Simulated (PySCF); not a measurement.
Gas-phase reaction: 4 H₃SiNH₂ + 2 SiH = 2 SiH₂(NH₂)₂ + i-Si₄H₁₀

Computed with PySCF and rigid-rotor harmonic-oscillator thermochemistry at 1 bar. † marks an energy on the PBE0/def2-TZVP geometry and frequencies; other levels use their own. MP2 freezes the core. 6-31G* has spherical d functions here. Open shells (unrestricted): SiH (multiplicity 2); the rest are closed-shell singlets. Spin-orbit splitting is ignored; it lowers the true energy and changes the entropy of SiH. B3LYP is the form with VWN-RPA correlation. H₃SiNH₂, SiH₂(NH₂)₂: computed as isolated molecules; such fragments, hydroxides, amides, oligomers or adducts are transient or little studied in the gas. MP2 isn't extrapolated to the basis-set limit.

B3LYP/6-31G* gives ΔH°(298 K) = -654 kJ.

### Question
What do ωB97M-V/def2-TZVP†, PBE/def2-TZVP†, MP2/def2-TZVPP† give?

### Answer
ωB97M-V/def2-TZVP†: -702 kJ; PBE/def2-TZVP†: -722 kJ; MP2/def2-TZVPP†: -721 kJ. For scale, ΔH°(298 K) is -654 kJ at this level, -702 kJ at ωB97M-V/def2-TZVP†, and runs from -841 to -540 kJ over the 17 levels computed († marks an energy on the PBE0/def2-TZVP geometry).
